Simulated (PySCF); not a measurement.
Gas-phase reaction: H₃SiCCH + C₂H₅OH → H₂SiO + 2 C₂H₄

Method: PySCF energies (xtb for GFN2) plus ideal-gas RRHO corrections (1 bar). S°(298 K) at PBE0/def2-TZVP differs from the NASA 1993 table for C₂H₅OH (-11 J/mol/K); whether the harmonic model or the table's entry is off was not settled. † marks an energy on the PBE0/def2-TZVP geometry and frequencies; other levels use their own. CCSD(T) freezes the core. 6-31G* has spherical d functions here. All species are closed-shell singlets. B3LYP is the form with VWN-RPA correlation. No R ln 2 is added for the mirror-image form of C₂H₅OH. H₂SiO: computed as isolated molecules; such fragments, hydroxides, amides, oligomers or adducts are transient or little studied in the gas. CCSD(T) isn't extrapolated to the basis-set limit; its ΔH°(298 K) is 22.5 kJ in def2-SVP and 7.8 kJ in def2-TZVPP. The harmonic model lacks anharmonicity and excited electronic states, which grow with temperature; levels with a mode under 35 cm⁻¹ are left out. Internal rotation in C₂H₅OH is treated as a harmonic vibration of one conformer, which makes the entropy rough. Warning, large T1 diagnostic: H₂SiO (CCSD(T)/def2-SVP†).

```
level               ΔE electronic, kJ  ΔH°(298 K), kJ  ΔS°(298 K), J/K  ΔG°(1400 K), kJ
------------------  -----------------  --------------  ---------------  ---------------
B3LYP/6-31G*                        4               0              136             -176
B3LYP/def2-TZVP†                  -11             -16              135             -190
BLYP/def2-TZVP†                   -34             -38              135             -212
CCSD(T)/def2-SVP†                  27              23              135             -151
GFN2-xTB                         -135            -135              131             -300
HF/6-31G*                          34              30              139             -149
PBE/def2-SVP                       25              20              137             -157
PBE/def2-TZVP†                     -1              -5              135             -179
LDA/def2-TZVP†                     39              35              135             -139
ωB97M-V/def2-TZVP†                 13               8              135             -166
ωB97X-V/def2-TZVP†                 22              18              135             -156
```
ΔH° is lowest at GFN2-xTB and highest at LDA/def2-TZVP†. No reference value is set beside these.
